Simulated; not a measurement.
# Zn5Pb: relaxing a made-up structure, part 2 of 2

This structure for Zn5Pb is made up. Its elements were placed in a known structure type with a cell scaled to their sizes. What cell does the guess relax to, and how far off was it?

DFT, PBEsol, plane-wave PAW, files of the set soft_1, scalar-relativistic, no spin, cell and ions relaxed at zero pressure; PAW set soft_1 (the session's first sound run).

So far: Starting point; Relaxation of the guess.

### 3. Bands of the relaxed cell

A second self-consistent run takes a narrower smearing and the mesh shown in its input; the bands follow along the standard path of the relaxed lattice.

This step: DFT, PBEsol, plane-wave PAW, files of the set soft_1, scalar-relativistic, no spin, bands and density of states at the relaxed cell; PAW set soft_1.

Contents of input.yaml:

```yaml
crystal:
  lattice:
    - [4.2089047366, -1.6683462243, -0.212496453]
    - [4.2089047366, 1.6683462243, -0.212496453]
    - [-2.3415197261, 0.0, 7.5784153464]
  atoms:
    - { symbol: Pb, position: [0.6382129343, 0.6382129343, 0.7776917451] }
    - { symbol: Zn, position: [0.3107842265, 0.3107842265, 0.1390614974] }
    - { symbol: Zn, position: [0.6382076636, 0.6382076636, 0.2776590904] }
    - { symbol: Zn, position: [0.9656705447, 0.9656705447, 0.4163585979] }
    - { symbol: Zn, position: [0.288887295, 0.288887295, 0.5448227196] }
    - { symbol: Zn, position: [0.9875373358, 0.9875373358, 1.0105063495] }
kpoints:
  mp_grid: { grid: [10, 10, 4] }
  band_path:
    path:
      - [[0.0, 0.0, 0.0], [-0.5, -0.5, 1.0], [-0.42321405, -0.42321405, 1.12763537], [-0.5, -0.5, 0.5], [-0.27822007, -0.72177993, 0.5]]
      - [[0.27822007, -0.27822007, -0.5], [0.0, 0.0, -0.5], [-0.57678595, -0.57678595, -0.12763537]]
      - [[-0.5, -0.5, 1.0], [-0.31217469, -0.68782531, 1.0]]
      - [[0.31217469, -0.31217469, 0.0], [0.0, 0.0, 0.0], [0.0, -0.5, 0.5]]
      - [[0.0, -0.5, 0.0], [0.0, 0.0, 0.0]]
    npoints: 8
scf:
  occupations: { method: fermi_dirac, width: 0.03 }
  n_extra_bands: 10
hamiltonian:
  xc: pbesol
  pseudopotentials: { kind: paw, paw: { folder: soft_1 }, xc_functional: pbe }
output:
  forces: true
  stress: true
  write_bands: true
  dos: { projected: true }
  write_density: true
  write_potential: true
  elf: true
  volumetric_format: npy
```

Started as:

```console
dft run input.yaml --threads 4 --pin off --max-ram 10240MiB --backend cpu --events-out ev --progress --plain --runs-dir out
```

Numbers of over 12 decimals in the logs are rounded to 6 here.

Output:

```text
[...]
Crystal: 6 atoms, lattice volume = 104.770 Å³
Basis set: ecut = 420 eV, 2039 PW (Γ), exchange–correlation on 64×64×108 points (8 copies of the dense FFT grid, shifted against one another)
Bands: 47, of which v1, the nominal top of the filled ones, is band 37 counted from 1 (36 counted from 0)
Symmetry: 2 space group operations
[...]
k-points: 117 of 400 (time reversal used)
[...]
SCF iter   1: F=—  HF=-28163.885482 eV  |F-HF|=—  |Δ(HF+E_count)|=         —  Δρ=4.52e-2  dr2=1.44e1  ethr=3.10e-3  ⟨swp⟩=8.8  Hψ=28507  notcnv=0  defer=15
[...]
SCF iter  12: F=-28161.031449 eV  HF=-28161.031449 eV  |F-HF|=3.65e-8  |Δ(HF+E_count)|=   1.25e-7  Δρ=5.48e-6  dr2=4.77e-8  ethr=1.35e-10  ⟨swp⟩=18.3  Hψ=47287  notcnv=0
SCF 1 converged in 12 iterations: F = -28161.031449 eV  dr2 = 4.77e-8
[...]
NSCF: frozen V_eff on 85 k-points
SCF converged after 12 iterations
Free energy (F): -28161.031449 eV
[...]
Internal energy: -28161.025647 eV  (E = F + TS)
E sigma→0 (E₀):  -28161.028548 eV
Entropy (-TS):   -0.005802 eV (-0.967 meV/atom)
Fermi energy:    10.946460 eV
[...]
--- Forces (eV/Å), atoms counted from 1 ---
  atom   1  Pb     0.00013525    -0.00000000    -0.00012787
  atom   2  Zn    -0.00459819     0.00000000     0.00356788
  atom   3  Zn     0.00013232     0.00000000     0.00042701
  atom   4  Zn     0.00442517    -0.00000000    -0.00429590
  atom   5  Zn     0.00776607     0.00000000    -0.01450015
  atom   6  Zn    -0.00786061    -0.00000000     0.01492911
  max |Σ_I F_I| component: 8.64e-8 eV/Å
--- Stress (GPa, compression-positive) ---
        0.107507       0.000000       0.355465
        0.000000      -0.005805       0.000000
        0.355465       0.000000       0.109121
  P = ⅓ Tr σ = 0.0703 GPa (0.703 kbar)
--- Band table (eV; the first three rows and the last of 117) ---
  k-point 0: bands = [... 33 lower, 9.2298, 10.6919, 11.1684, 11.2068, 11.7768, 13.4787, 15.1007, 15.1194, ... 6 higher]
  k-point 1: bands = [... 33 lower, 9.0567, 9.5138, 10.4728, 11.8276, 12.3262, 13.6319, 14.9071, 15.9548, ... 6 higher]
  k-point 2: bands = [... 33 lower, 7.4760, 9.8057, 9.8755, 12.3686, 12.5893, 13.6098, 13.9584, 16.0321, ... 6 higher]
  k-point 116: bands = [... 33 lower, 5.7100, 6.9530, 7.3891, 12.0910, 13.4293, 14.1573, 14.7770, 15.2337, ... 6 higher]
```

Elapsed: 35 s, on 4 threads of Arm Neoverse V1, shared host; peak memory 0.79 GiB.

In the SCF lines HF is the Harris–Foulkes energy and dr2 the Hartree energy of the density residual, in eV; the loop may stop once dr2 is under the threshold and the program's other checks hold. Hψ counts applications of the Hamiltonian.

Numbers from this step:

| Item | Value |
| --- | --- |
| free energy | -28161.0314 eV |
| energy at zero smearing | -28161.0285 eV |
| smearing term TS | 0.005802 eV |
| Fermi energy | 10.95 eV |
| pressure | 0.07027 GPa |

bands.tsv at the labelled points (eV, zero at the Fermi level; the bands that come nearest the Fermi level along the path):

```
point  band 34  band 35  band 36  band 37  band 38  band 39  band 40  band 41
    Γ    -1.72    -0.25     0.22     0.26     0.83     2.53     4.15     4.17
    Y    -5.77    -3.02    -2.44    -0.51     0.88     2.56     5.85     6.27
    F    -5.63    -4.44    -0.98    -0.51     1.48     2.74     4.76     5.09
    L    -5.24    -3.99    -3.56     1.14     2.48     3.21     3.83     4.29
    I    -4.45    -3.51    -2.56    -1.07    -0.48     0.53     1.17     3.04
   I1    -4.45    -3.51    -2.56    -1.07    -0.48     0.53     1.17     3.04
    Z    -3.47    -1.14    -1.07     1.42     1.64     2.66     3.01     5.09
   F1    -5.63    -4.44    -0.98    -0.51     1.48     2.74     4.76     5.09
    Y    -5.77    -3.02    -2.44    -0.51     0.88     2.56     5.85     6.27
   X1    -4.11    -3.66    -1.95    -1.32    -0.68    -0.57     1.91     3.10
    X    -4.11    -3.66    -1.95    -1.32    -0.68    -0.57     1.91     3.10
    Γ    -1.72    -0.25     0.22     0.26     0.83     2.53     4.15     4.17
    N    -4.32    -1.98    -1.46    -0.95    -0.12     1.12     1.25     1.72
    M    -3.80    -2.26    -2.11    -1.66    -0.43    -0.20     0.96     3.27
    Γ    -1.72    -0.25     0.22     0.26     0.83     2.53     4.15     4.17
```

Counts of states for the cell as run, both spins, by energy window (eV from the Fermi level):

```csv
from,to,total
-8,-7,36.01
-7,-6,8.67
-6,-5,1.35
-5,-4,1.59
-4,-3,1.50
-3,-2,1.88
-2,-1,1.94
-1,0,2.07
0,1,1.77
1,2,2.21
2,3,2.21
3,4,2.47
4,5,2.55
```

Below -8 eV lie 19.0 more states.

Electrostatic potential energy in the ac plane of the cell as run, not the conventional one, at fractional y = 0.638, with atoms of Pb and Zn within 0.2 Å of it. With pseudopotentials it is smooth inside the atoms' cores, unlike the true potential.

Values in eV, 24 rows by 14 columns, each cell a mean:
```
 12  11   9   9  10  11  12  13  12  11  10  10  11  12
 11  11  11  11  11  12  12  10   6   2   0   4   8  11
 12  12  12  12  12  12   9   3 -12 -22 -23 -13   2   9
 12  13  13  13  13  10   1 -18 -31 -30 -31 -27  -6   8
 13  14  14  13  12   7 -12 -29 -27 -24 -28 -29  -6   8
 13  14  14  13  11   4 -20 -30 -25 -24 -30 -24  -1  10
 13  13  13  13  10   3 -19 -31 -30 -31 -27  -7   7  12
 12  12  12  12  11   6  -8 -21 -25 -20  -7   6  11  12
 11  11  11  11  11   9   5   0  -1   3   8  11  12  12
  9   9  10  11  12  12  11  10  10  11  12  13  12  11
  9   9  10  11  12  12  12  13  13  13  13  13  12  10
 10   9  10  11  11  12  13  13  14  14  13  13  12  11
 10  10   9   9  10  11  13  13  13  13  12  12  12  11
 11   9   7   7   9  11  12  12  11   9   8   9  11  11
 11   9   6   7  10  11  11   9   0  -9 -10   0   8  11
 11  10   9   9  11  11   8  -7 -28 -35 -34 -17   4  10
 11  10  10  10  11  10  -1 -25 -36 -36 -35 -21   3  11
 11  10  10  11  11   9  -9 -32 -36 -36 -35 -13   7  11
 10   9   9  10  11   9  -7 -28 -35 -32 -19   3  10  11
  8   6   7  10  11  10   3  -9 -15  -8   3  10  11  11
  8   6   8  10  11  11  10   8   8  10  12  12  12  10
  9   9   9  10  11  11  12  12  12  13  13  13  12  11
 11  10  10  10  10  11  12  13  14  14  14  13  13  12
 11  11   9   8  10  11  12  13  13  13  13  13  13  12
```
Columns run along a (4.5 Å; values clipped at the 3rd and 97th percentile), rows up along c (7.9 Å). Atoms in or near the plane, at fractional coordinates: Pb at (0.64, 0.78), Zn at (0.64, 0.28).

Valence density in the ac plane of the cell as run, not the conventional one, at fractional y = 0.638, with atoms of Pb and Zn within 0.2 Å of it. It is the smooth field of the valence electrons, not physical close to the nuclei.

Values in e/Å³, 24 rows by 14 columns, each cell a mean:
```
 0  0  0  0  0  0  0  0  0  0  0  0  0  0
 0  0  0  0  0  0  0  0  0  0  0  0  0  0
 0  0  0  0  0  0  0  0  1  1  2  1  0  0
 0  0  0  0  0  0  0  1  3  4  4  2  1  0
 0  0  0  0  0  0  1  3  6  7  5  2  1  0
 0  0  0  0  0  0  1  4  7  7  5  2  1  0
 0  0  0  0  0  0  1  3  4  4  2  1  0  0
 0  0  0  0  0  0  1  1  2  1  1  0  0  0
 0  0  0  0  0  0  0  0  1  0  0  0  0  0
 0  0  0  0  0  0  0  0  0  0  0  0  0  0
 0  0  0  0  0  0  0  0  0  0  0  0  0  0
 0  0  0  0  0  0  0  0  0  0  0  0  0  0
 0  0  0  0  0  0  0  0  0  0  0  0  0  0
 0  0  0  0  0  0  0  0  0  0  0  0  0  0
 0  0  0  0  0  0  0  0  0  1  1  0  0  0
 0  0  0  0  0  0  0  1  3  6  4  1  0  0
 0  0  0  0  0  0  0  2 15 25 10  1  0  0
 0  0  0  0  0  0  1  4 22 25  7  1  0  0
 0  0  0  0  0  0  1  2  5  4  1  0  0  0
 0  0  0  0  0  0  0  1  1  1  0  0  0  0
 0  0  0  0  0  0  0  0  0  0  0  0  0  0
 0  0  0  0  0  0  0  0  0  0  0  0  0  0
 0  0  0  0  0  0  0  0  0  0  0  0  0  0
 0  0  0  0  0  0  0  0  0  0  0  0  0  0
```
Columns run along a (4.5 Å), rows up along c (7.9 Å). Atoms in or near the plane, at fractional coordinates: Pb at (0.64, 0.78), Zn at (0.64, 0.28).

ELF in the ac plane of the cell as run, not the conventional one, at fractional y = 0.638, with atoms of Pb and Zn within 0.2 Å of it. It is the smooth field of the valence electrons, not physical close to the nuclei.

Values, 24 rows by 14 columns, each cell a mean:
```
0.31 0.27 0.22 0.20 0.19 0.21 0.20 0.19 0.20 0.21 0.23 0.24 0.26 0.29
0.31 0.26 0.22 0.20 0.20 0.22 0.23 0.26 0.30 0.34 0.35 0.33 0.32 0.33
0.31 0.26 0.22 0.21 0.21 0.24 0.30 0.35 0.41 0.41 0.41 0.41 0.37 0.35
0.30 0.23 0.19 0.18 0.23 0.31 0.37 0.40 0.27 0.15 0.19 0.37 0.40 0.36
0.27 0.18 0.15 0.19 0.28 0.36 0.40 0.29 0.07 0.02 0.08 0.34 0.40 0.36
0.22 0.16 0.15 0.22 0.32 0.38 0.39 0.20 0.02 0.02 0.13 0.38 0.39 0.33
0.20 0.18 0.20 0.26 0.34 0.38 0.40 0.28 0.15 0.20 0.35 0.40 0.34 0.27
0.21 0.21 0.23 0.29 0.34 0.36 0.40 0.40 0.38 0.40 0.39 0.33 0.28 0.23
0.20 0.21 0.24 0.29 0.33 0.33 0.34 0.36 0.36 0.34 0.30 0.25 0.23 0.21
0.19 0.20 0.24 0.30 0.31 0.28 0.25 0.24 0.22 0.20 0.19 0.20 0.21 0.20
0.20 0.22 0.27 0.31 0.29 0.24 0.19 0.16 0.14 0.14 0.16 0.20 0.22 0.20
0.23 0.27 0.29 0.28 0.25 0.22 0.17 0.15 0.14 0.16 0.19 0.24 0.25 0.23
0.32 0.30 0.26 0.22 0.20 0.20 0.21 0.20 0.20 0.22 0.24 0.28 0.31 0.31
0.34 0.27 0.22 0.19 0.19 0.22 0.25 0.25 0.22 0.20 0.21 0.24 0.31 0.37
0.31 0.24 0.20 0.19 0.20 0.26 0.29 0.23 0.18 0.16 0.16 0.19 0.26 0.35
0.31 0.24 0.21 0.21 0.26 0.32 0.25 0.17 0.08 0.03 0.04 0.14 0.22 0.33
0.32 0.27 0.25 0.28 0.33 0.31 0.20 0.09 0.01 0.00 0.01 0.12 0.22 0.33
0.31 0.26 0.26 0.30 0.35 0.28 0.17 0.05 0.00 0.00 0.03 0.15 0.25 0.34
0.23 0.21 0.22 0.28 0.34 0.27 0.18 0.08 0.03 0.05 0.12 0.21 0.30 0.30
0.19 0.19 0.21 0.28 0.35 0.30 0.21 0.16 0.14 0.16 0.19 0.26 0.29 0.23
0.19 0.20 0.23 0.31 0.36 0.35 0.26 0.21 0.20 0.21 0.24 0.26 0.24 0.20
0.21 0.24 0.28 0.31 0.31 0.31 0.30 0.26 0.23 0.21 0.20 0.20 0.21 0.20
0.27 0.29 0.28 0.25 0.24 0.25 0.25 0.22 0.18 0.15 0.14 0.16 0.20 0.23
0.31 0.29 0.24 0.21 0.20 0.21 0.22 0.18 0.15 0.13 0.14 0.16 0.21 0.26
```
Columns run along a (4.5 Å), rows up along c (7.9 Å). Atoms in or near the plane, at fractional coordinates: Pb at (0.64, 0.78), Zn at (0.64, 0.28).

### 4. Outcome

| Property | Result |
| --- | --- |
| space group, relaxed | C2/m |
| conventional cell | a = 8.429, b = 3.337, c = 7.932 Å; α = 90.0°, β = 110.1°, γ = 90.0° |
| volume per atom | 17.46 Å³ (guess 20.18) |

What this shows: Zn5Pb relaxes to C2/m with a = 8.429, b = 3.337 and c = 7.932 Å. The guessed volume was 16 % too large. The symmetry rose from Cm to C2/m, so the distortion of the structure type doesn't survive with these elements. Bands cross the Fermi level, so it is a metal or semimetal at this level. On the 10×10×4 mesh with the narrower smearing (relaxed on 9×9×4) the largest force component is 0.015 eV/Å and the largest stress component is 0.355 GPa, against the relaxation's thresholds of 0.015 eV/Å and 0.05 GPa. The cutoff wasn't tested. A vector of the cell changed its length by 20 %, so the starting arrangement is largely lost and the mesh was laid for another shape. Spin-orbit coupling is left out, which can matter for elements this heavy. No dispersion term is used, so weakly bound directions may come out too long. Nothing here tests whether the compound is stable against decomposition.

[Logs are printed without paths, hosts, clocks, repeated set-up lines and the standing remarks that a program may print on its own settings, such as how far it seeks lower states.]

[Hosts, paths, dates, database ids (printed as entryN), source tags and the programs' standing remarks are cut or masked in the printed files.]
